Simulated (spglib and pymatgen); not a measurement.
Space group R-3c, hexagonal axes (No. 167); a = b = 9.201 Å, c = 27.522 Å, α = β = 90.00°, γ = 120.00°

```csv
atom,site,symmetry,x,y,z
Eu,18e,.2,0.3207,0.3207,0.7500
As,12c,3.,0.0000,0.0000,0.1596
S,36f,1,0.4265,0.1310,0.0186
S,12c,3.,0.0000,0.0000,0.0796
```

**Question.** Decompose the zone-centre vibrations into irreducible representations and say which are IR or Raman active.

**Answer.** Point group -3m, 26 atoms in the primitive cell, 78 modes. Γ = 6A1g + 7A2g + 13Eg + 6A1u + 7A2u + 13Eu. Acoustic: A2u + Eu. IR active: 6A2u + 12Eu. Raman active: 6A1g + 13Eg. Silent: 7A2g + 6A1u. (Labels as in phonopy's character tables, standard setting.)

The structure is the DFT-relaxed one (GGA, GGA+U or r2SCAN) of Materials Project entry mp-559134. By spglib and pymatgen, symprec 0.01 Å.
